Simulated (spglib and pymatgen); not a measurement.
Film: CaMoF6, R-3, hexagonal axes (No. 148), a = b = 5.6054 Å, c = 14.8630 Å, α = β = 90.00°, γ = 120.00°.

Substrate: CaF2, Fm-3m (No. 225), a = b = c = 5.5160 Å, α = β = γ = 90.00°; face (001).

Find a small coincidence cell for low-index faces of CaMoF6 on CaF2 (001), and its misfit.

One answer among several that fit: lattice matching after Zur and McGill, cells up to 250 Å², about 3 % in length and 1 % in angle, strain as put on the film; geometry alone, chemistry at the interface ignored.

```csv
film face,film meshes,substrate meshes,area (Å²),side 1 (Å),side 2 (Å),angle (°),strain 1 (%),strain 2 (%)
(001),5,9,136.9,5.52,24.97,83.7,-1.6,+2.2
(100),3,16,243.4,5.52,44.13,90.0,-1.6,-1.0
(110),none,–,–,–,–,–,–,–
(012),none,–,–,–,–,–,–,–
```

CaF2: The structure is the DFT-relaxed one (GGA, GGA+U or r2SCAN) of Materials Project entry mp-2741.

Structure: Materials Project mp-1401355, relaxed with DFT. Worked out with spglib and pymatgen to 0.01 Å.
